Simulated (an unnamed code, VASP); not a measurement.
# InAs: VASP beside the unnamed code, part 2 of 2

Aim: how closely do two programs agree when they are given the same cell, functional and k mesh? The cell is taken from a series of runs on this material, whose earlier steps may have relaxed, scaled, displaced or heated it; both programs get it as it stands.

VASP 6.6.1 and the unnamed code.

So far: The starting structure; VASP: relaxation of cell and atoms, PBEsol.

### 3. The unnamed code: relaxation of cell and atoms, PBEsol

Level of this step: the unnamed code beside VASP: Kohn-Sham DFT, plane waves, PBEsol (unnamed code).

The unnamed code runs on its PAW soft_1 files.

The same cell, functional, mesh and smearing now go to the unnamed code, which takes its cutoff from its data sets.

The input, input.yaml:

```yaml
crystal:
  lattice:
    - [6.0880212358, 0.0, 0.0]
    - [0.0, 6.0880212358, 0.0]
    - [0.0, 0.0, 6.0880212358]
  atoms:
    - { symbol: As, position: [0.25, 0.25, 0.25] }
    - { symbol: As, position: [0.75, 0.75, 0.25] }
    - { symbol: As, position: [0.75, 0.25, 0.75] }
    - { symbol: As, position: [0.25, 0.75, 0.75] }
    - { symbol: In, position: [0.0, 0.0, 0.0] }
    - { symbol: In, position: [0.5, 0.5, 0.0] }
    - { symbol: In, position: [0.5, 0.0, 0.5] }
    - { symbol: In, position: [0.0, 0.5, 0.5] }
kpoints:
  mp_grid: { grid: [6, 6, 6] }
hamiltonian:
  xc: pbesol
  pseudopotentials: { kind: paw, paw: { folder: soft_1 }, xc_functional: pbe }
scf:
  occupations: { method: gaussian, width: 0.02 }
output:
  forces: true
  stress: true
  eigenvalues: true
relax:
  adjacent_minimum: "off"
  f_tol: 0.001
  max_steps: 60
  cell: { stress_tol: 0.01 }
```

On the command line:

```sh
$ dft run input.yaml --threads 4 --pin off --max-ram 16384MiB --backend cpu --events-out ev --progress --plain --runs-dir out
```

Numbers of over 12 decimals in the logs are rounded to 6 here.

Output:

```text
Engine: dft, aarch64-unknown-linux-gnu
Pseudopotentials: kind: paw
Pseudopotential: As, paw, valence charge 15, recommended cutoff 420 eV (normal), soft_1/As.paw
Pseudopotential: In, paw, valence charge 13, recommended cutoff 420 eV (normal), soft_1/In.paw
Functional definition: PBEsol
  exchange = pbesol_x
  correlation = pbesol_c
Crystal: 8 atoms, lattice volume = 225.646 Å³
Basis set: ecut = 420 eV, 4385 PW (Γ), exchange–correlation on 90×90×90 points (8 copies of the dense FFT grid, shifted against one another)
Bands: 68, of which v1, the nominal top of the filled ones, is band 56 counted from 1 (55 counted from 0)
Symmetry: 96 space group operations
Space group: F-43m (ITA 216), of the structure as read, at distance tolerance 6.1e-5 Å
k-points: 20 of 216 (time reversal used)
Non-local potential: As, projectors of the file, l = 0: 2, l = 1: 2, l = 2: 3, l = 3: 1
Non-local potential: In, projectors of the file, l = 0: 2, l = 1: 2, l = 2: 2, l = 3: 1
PAW form: soft (Blöchl's): semilocal exchange-correlation on the pseudo side does not see the compensation charge
PAW frozen core: As, regenerated for the run's functional, and the local potential with it (the file was generated under x = pbe(κ = 0.804, μ = 0.219515), c = pbe(β = 0.066725))
PAW frozen core: In, regenerated for the run's functional, and the local potential with it (the file was generated under x = pbe(κ = 0.804, μ = 0.219515), c = pbe(β = 0.066725))
PAW one-centre angular grid: As, 590 points (default); XC on 64 Gauss nodes
PAW one-centre angular grid: In, 590 points (default); XC on 64 Gauss nodes
Initial density: superposition of atomic densities (chi_scale 0.1, normalization cell, long waves kept (reshape's long-wave potential 0.00 eV rms))
Initial wavefunctions: pseudopotential atomic-orbital guess
Functional: x = pbesol(κ = 0.804, μ = 0.123457), c = pbesol(β = 0.046)
SCF iter   1: F=—  HF=-41355.945235 eV  |F-HF|=—  |Δ(HF+E_count)|=         —  Δρ=2.82e-2  dr2=1.44e0  ethr=3.10e-3  ⟨swp⟩=6.0  Hψ=5298  notcnv=0  defer=4
preconditioner: auto → Resta (q_TF=auto, 2.428 Å⁻¹)  ε∞=3.3  [insulator: Δε(μ)=0.963 eV  Ē_g=13.867 eV  σ=0.020 eV  W_gap=0.67  n_scr=56 (ndim 8)  ℏωp=21.0 eV  f_vac=0.011  D(μ)=0.71/eV (n_scr^D=0)  ε∞_Penn≈3.3]
SCF iter   2: F=—  HF=-41355.693602 eV  |F-HF|=—  |Δ(HF+E_count)|=   2.52e-1  Δρ=1.62e-2  dr2=5.04e-1  ethr=1.28e-3  ⟨swp⟩=2.0  Hψ=1685  notcnv=0  defer=133
SCF iter   3: F=—  HF=-41355.581564 eV  |F-HF|=—  |Δ(HF+E_count)|=   1.12e-1  Δρ=1.66e-3  dr2=7.34e-3  ethr=4.50e-4  ⟨swp⟩=2.6  Hψ=1971  notcnv=0  defer=133
SCF iter   4: F=—  HF=-41355.585270 eV  |F-HF|=—  |Δ(HF+E_count)|=   3.71e-3  Δρ=5.63e-4  dr2=1.24e-3  ethr=6.55e-6  ⟨swp⟩=2.0  Hψ=2445  notcnv=0  defer=133
SCF iter   5: F=—  HF=-41355.586043 eV  |F-HF|=—  |Δ(HF+E_count)|=   7.73e-4  Δρ=1.70e-4  dr2=8.90e-5  ethr=1.11e-6  ⟨swp⟩=2.0  Hψ=2399  notcnv=0  defer=133
SCF iter   6: F=—  HF=-41355.586119 eV  |F-HF|=—  |Δ(HF+E_count)|=   7.58e-5  Δρ=6.45e-5  dr2=1.18e-5  ethr=7.95e-8  ⟨swp⟩=2.0  Hψ=2348  notcnv=0  defer=133
SCF iter   7: F=—  HF=-41355.586121 eV  |F-HF|=—  |Δ(HF+E_count)|=   1.42e-6  Δρ=1.68e-5  dr2=4.69e-7  ethr=1.06e-8  ⟨swp⟩=2.0  Hψ=2354  notcnv=0  defer=133
SCF iter   8: F=-41355.586122 eV  HF=-41355.586122 eV  |F-HF|=3.20e-8  |Δ(HF+E_count)|=   1.41e-6  Δρ=2.57e-6  dr2=1.29e-8  ethr=8.93e-11  ⟨swp⟩=11.2  Hψ=6884  notcnv=0
SCF 1 converged in 8 iterations: F = -41355.586122 eV  dr2 = 1.29e-8
  greatest PAW one-centre occupation: 0.999 electrons in one spin orbital (limit 2), on the As atom at site 3 (counted from 0), in its partial waves of l = 2
relax step   1: F+E_penalty+E_count = -41355.58612209 eV  Δ(F+E_penalty+E_count) = +0.000e0 eV  max|allowed force component| = 2.629e-17 eV/Å  Δτ_max = 0.0000 Å  P = -0.010 GPa  Ω = 225.646 Å³  (8 SCF iters, dr2 threshold 1.00e-7 eV, accepted)
Initial density: handed on by an earlier stage of this run
Initial wavefunctions: pseudopotential atomic-orbital guess (no wavefunctions were taken with the density)
iter 1 solved again at ethr=3.91e-8 eV; its pass at ethr=3.10e-3 eV (dr2=4.38e-5 eV) is discarded
SCF iter   1: F=—  HF=-41355.586154 eV  |F-HF|=—  |Δ(HF+E_count)|=         —  Δρ=2.59e-6  dr2=1.30e-8  ethr=3.91e-8  ⟨swp⟩=3.3  Hψ=9059  notcnv=0
preconditioner: auto → Resta (q_TF=auto, 2.428 Å⁻¹)  ε∞=3.3  [insulator: Δε(μ)=0.834 eV  Ē_g=13.827 eV  σ=0.020 eV  W_gap=0.67  n_scr=56 (ndim 8)  ℏωp=21.0 eV  f_vac=0.093  D(μ)=0.71/eV (n_scr^D=0)  ε∞_Penn≈3.3]
SCF iter   2: F=—  HF=-41355.586122 eV  |F-HF|=—  |Δ(HF+E_count)|=   3.16e-5  Δρ=1.55e-6  dr2=5.12e-9  ethr=1.16e-11  ⟨swp⟩=2.5  Hψ=2581  notcnv=0
SCF iter   3: F=—  HF=-41355.586122 eV  |F-HF|=—  |Δ(HF+E_count)|=   1.57e-8  Δρ=7.04e-7  dr2=1.34e-9  ethr=4.57e-12  ⟨swp⟩=2.0  Hψ=1684  notcnv=0
SCF iter   4: F=—  HF=-41355.586122 eV  |F-HF|=—  |Δ(HF+E_count)|=   4.48e-9  Δρ=1.42e-7  dr2=6.07e-11  ethr=1.20e-12  ⟨swp⟩=2.9  Hψ=2225  notcnv=0
SCF iter   5: F=—  HF=-41355.586122 eV  |F-HF|=—  |Δ(HF+E_count)|=  2.91e-11  Δρ=5.08e-8  dr2=7.50e-12  ethr=1.00e-12  ⟨swp⟩=1.0  Hψ=1360  notcnv=0
SCF iter   6: F=-41355.586122 eV  HF=-41355.586122 eV  |F-HF|=7.28e-12  |Δ(HF+E_count)|=  1.46e-11  Δρ=8.47e-9  dr2=1.28e-13  ethr=1.00e-12  ⟨swp⟩=6.5  Hψ=5214  notcnv=0
SCF 2 converged in 6 iterations: F = -41355.586122 eV  dr2 = 1.28e-13
relax step   2: F+E_penalty+E_count = -41355.58612210 eV  Δ(F+E_penalty+E_count) = -9.648e-9 eV  max|allowed force component| = 4.281e-17 eV/Å  Δτ_max = 0.0000 Å  P = -0.010 GPa  Ω = 225.646 Å³  stress off target by 9.59e-3 GPa  SCF on the basis re-selected at this cell (its energy is not comparable with the rows above)  (6 SCF iters)
basis re-selected at this cell: Δ(F+E_penalty+E_count) = -9.648e-9 eV, ΔP = -0.000 GPa vs the last step (what re-selecting the basis moved, of the pressure what is left beyond the Pulay correction that the steps carried, after the strain that the cell walked since its last selection, with what the two solves' SCF thresholds leave and, on support functions, any second-order correction that the steps lacked; it is no m [...]
SCF converged after 6 iterations
Free energy (F): -41355.586122 eV
Harris-Foulkes:  -41355.586122 eV  (|F-HF|=7.28e-12)
Internal energy: -41355.585979 eV  (E = F + TS)
E sigma→0 (E₀):  -41355.586051 eV
Entropy (-TS):   -0.000143 eV (-0.018 meV/atom)
Fermi energy:    7.277124 eV
--- Per-component energies (eV) ---
  E_band       = -1307.772707
  E_kinetic    = 1266.360826
  E_local      = -14025.369911  (includes V_loc(G=0)·N_el)
  E_nonlocal   = -253.810086
  E_hartree    = 6960.874040
  E_xc         = -845.519878
  E_vxc        = -652.040370  (∫ρ·V_xc dr)
  E_paw        = -24438.131895  (= ΣΔE_a)
  E_vpaw       = -1564.661861  (= ΣTr[D̂ρ^β])
  E_aug_tail   = 0.000582  (compensation charges beyond the density's cutoff)
  E_ewald      = -10024.798992
  E_core_change = 4.809335  (= ΣΔE_core)
  E_smearing   = -0.000143  (= −TS)
  E_closure    = -0.000000  (closes the sum)
  Σ components = -41355.586122   (vs F -41355.586122, Δ=0.00e0)
--- Forces (eV/Å), atoms counted from 1 ---
  atom   1  As     0.00000000    -0.00000000     0.00000000
  atom   2  As     0.00000000    -0.00000000    -0.00000000
  atom   3  As     0.00000000    -0.00000000     0.00000000
  atom   4  As     0.00000000    -0.00000000     0.00000000
  atom   5  In    -0.00000000     0.00000000    -0.00000000
  atom   6  In    -0.00000000     0.00000000     0.00000000
  atom   7  In    -0.00000000     0.00000000    -0.00000000
  atom   8  In    -0.00000000    -0.00000000     0.00000000
  max |Σ_I F_I| component: 1.76e-16 eV/Å
--- Stress (GPa, compression-positive) ---
       -0.009590      -0.000000       0.000000
        0.000000      -0.009590       0.000000
        0.000000      -0.000000      -0.009590
  P = ⅓ Tr σ = -0.0096 GPa (-0.096 kbar)
--- Band table (eV; the first three rows and the last of 20) ---
  k-point 0: bands = [... 52 lower, 4.9992, 6.8810, 7.2710, 7.2710, 7.2710, 8.7523, 8.7523, 8.7523, ... 8 higher]
  k-point 1: bands = [... 52 lower, 5.1028, 5.8402, 7.0151, 7.0151, 8.3104, 8.8152, 9.1872, 9.1872, ... 8 higher]
  k-point 2: bands = [... 52 lower, 5.4048, 5.4048, 6.4591, 6.4591, 9.0447, 9.3757, 9.7660, 10.0925, ... 8 higher]
  k-point 19: bands = [... 52 lower, 6.3060, 6.3060, 6.3060, 6.3060, 8.1055, 8.1055, 8.1055, 8.1055, ... 8 higher]
--- Relaxed structure (1 steps of the walk, 1 accepted, 1 SCFs on fresh bases) ---
  F+E_penalty+E_count = -41355.58612210 eV   max|allowed force component| = 4.281e-17 eV/Å   (the final SCF, on the basis selected at the relaxed cell)
  cell:  # Å, volume = 225.6464 Å³
    - [6.0880212358, 0.0, 0.0]
    - [0.0, 6.0880212358, 0.0]
    - [0.0, 0.0, 6.0880212358]
  atoms:
    - { symbol: As, position: [0.25, 0.25, 0.25] }
    - { symbol: As, position: [0.75, 0.75, 0.25] }
    - { symbol: As, position: [0.75, 0.25, 0.75] }
    - { symbol: As, position: [0.25, 0.75, 0.75] }
    - { symbol: In, position: [0.0, 0.0, 0.0] }
    - { symbol: In, position: [0.5, 0.5, 0.0] }
    - { symbol: In, position: [0.5, 0.0, 0.5] }
    - { symbol: In, position: [0.0, 0.5, 0.5] }
```

Wall time 19 s (4 threads of Arm Neoverse V1, shared host); peak memory 0.77 GiB.

In the SCF lines HF is the Harris–Foulkes energy and dr2 the Hartree energy of the density residual, in eV; the loop may stop once dr2 is under the threshold and the program's other checks hold. Hψ counts applications of the Hamiltonian.

### 4. Differences

Known differences besides the potentials themselves: the data sets hold 112 valence electrons in the unnamed code (on its PAW soft_1 files) and 72 in VASP; the cutoff is 420 eV in the unnamed code and 500 eV in VASP; the unnamed code makes its cores anew for this functional, VASP keeps those of its PBE data sets; the unnamed code adds a Pulay correction to the stress that steers its cell, VASP none. Total energies have different zeros and are not compared.

Compared:

```
                                         quantity  unnamed   VASP  difference
                                      volume (Å³)  225.65  226.02     -0.17 %
edge a after relaxation, in the typed setting (Å)   6.088   6.091     -0.06 %
```

### 5. Outcome

| Property | Result |
| --- | --- |
| difference in volume (relaxation of cell and atoms, PBEsol) | -0.17 % |

In words: The difference in volume is -0.17 % (relaxation of cell and atoms, PBEsol), within the 1.2 % picked in this series as the mark of a large difference, as far as the stopping tolerances let one tell. The data sets hold unlike numbers of valence electrons (112 in the unnamed code and 72 in VASP), so part of the differences may come from the potentials. 1 further pair of this series is not shown here. How closely two codes agree says nothing of how well the functional describes the real material.

[Lines on the potential files, build, host, timing and source positions are cut from VASP's logs without a mark.]

[Logs are printed without paths, hosts, clocks, repeated set-up lines and the standing remarks that a program may print on its own settings, such as how far it seeks lower states.]

[Hosts, paths, dates, database ids (printed as entryN), source tags and the programs' standing remarks are cut or masked in the printed files.]

[VASP runs that did not converge can be left out without a line of their own.]
